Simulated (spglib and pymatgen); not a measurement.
**KCrF₆ structure problem**

```
CELL_PARAMETERS angstrom
      3.64952     2.10705     2.36799
     -3.64952     2.10705     2.36799
      0.00000    -4.21411     2.36799
ATOMIC_POSITIONS crystal
  K  0.00000 0.00000 0.00000
  Cr 0.50000 0.50000 0.50000
  F  0.58298 0.26425 0.21942
  F  0.41702 0.73575 0.78058
  F  0.21942 0.58298 0.26425
  F  0.78058 0.41702 0.73575
  F  0.26425 0.21942 0.58298
  F  0.73575 0.78058 0.41702
```

Task: Give the reciprocal lattice vectors (with 2π) and the volume of the Brillouin zone.

Result: rows in 1/Å:
```
 0.8608   0.4970   0.8845
-0.8608   0.4970   0.8845
 0.0000  -0.9940   0.8845
```

Zone volume 2.270 Å⁻³.

Task: Reduce the Γ-centred 9×9×9 Monkhorst–Pack mesh by symmetry and time reversal: how many points are left?

Result: 125 of 729.

The structure is the DFT-relaxed one (GGA, GGA+U or r2SCAN) of Materials Project entry mp-20076. By spglib and pymatgen, symprec 0.01 Å.
